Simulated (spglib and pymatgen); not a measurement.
**Rb in Fddd**

```cif
data_Rb16
_chemical_formula_sum 'Rb16'
_space_group_name_H-M_alt 'Fddd :1'
_space_group_IT_number 70
_space_group_name_Hall 'F 2 2 -1d'
_cell_length_a 4.90232
_cell_length_b 17.70878
_cell_length_c 17.72601
_cell_angle_alpha 90.000
_cell_angle_beta 90.000
_cell_angle_gamma 90.000
loop_
_space_group_symop_operation_xyz
  'x, y, z'
  '-x, -y, z'
  'x, -y, -z'
  '-x, y, -z'
  '-x+1/4, -y+1/4, -z+1/4'
  'x+1/4, y+1/4, -z+1/4'
  '-x+1/4, y+1/4, z+1/4'
  'x+1/4, -y+1/4, z+1/4'
  'x, y+1/2, z+1/2'
  '-x, -y+1/2, z+1/2'
  'x, -y+1/2, -z+1/2'
  '-x, y+1/2, -z+1/2'
  '-x+1/4, -y+3/4, -z+3/4'
  'x+1/4, y+3/4, -z+3/4'
  '-x+1/4, y+3/4, z+3/4'
  'x+1/4, -y+3/4, z+3/4'
  'x+1/2, y, z+1/2'
  '-x+1/2, -y, z+1/2'
  'x+1/2, -y, -z+1/2'
  '-x+1/2, y, -z+1/2'
  '-x+3/4, -y+1/4, -z+3/4'
  'x+3/4, y+1/4, -z+3/4'
  '-x+3/4, y+1/4, z+3/4'
  'x+3/4, -y+1/4, z+3/4'
  'x+1/2, y+1/2, z'
  '-x+1/2, -y+1/2, z'
  'x+1/2, -y+1/2, -z'
  '-x+1/2, y+1/2, -z'
  '-x+3/4, -y+3/4, -z+1/4'
  'x+3/4, y+3/4, -z+1/4'
  '-x+3/4, y+3/4, z+1/4'
  'x+3/4, -y+3/4, z+1/4'
loop_
_atom_site_label
_atom_site_type_symbol
_atom_site_symmetry_multiplicity
_atom_site_Wyckoff_symbol
_atom_site_fract_x
_atom_site_fract_y
_atom_site_fract_z
_atom_site_occupancy
Rb1 Rb 16 f 0.00000 0.12998 0.00000 1
```

Question: Do the factor-group analysis of the Γ-point phonons.

Answer: Point group mmm, 4 atoms in the primitive cell, 12 modes. Γ = Ag + 2B1g + B2g + 2B3g + Au + 2B1u + B2u + 2B3u. Acoustic: B1u + B2u + B3u. IR active: B1u + B3u. Raman active: Ag + 2B1g + B2g + 2B3g. Silent: Au. (Labels as in phonopy's character tables, standard setting.)

Question: State what symmetry allows for the dielectric, piezoelectric and elastic tensors.

Answer: 
```
Quantity                                                                                Value
------------------------  -------------------------------------------------------------------
Point group                                                                               mmm
Centre of inversion                                                                       yes
Chiral (Sohncke) group                                                                     no
Spontaneous polarisation                                                            forbidden
Dielectric tensor                                       3 independent; non-zero ε11, ε22, ε33
Piezoelectric tensor                                                                 all zero
Elastic tensor            9 independent; non-zero C11, C12, C13, C22, C23, C33, C44, C55, C66
```

(Cartesian frame: a along x, b in the xy plane; Voigt indices.)

Coordinates from mp-1018045 of the Materials Project (computed, not measured). Worked out with spglib and pymatgen to 0.01 Å.
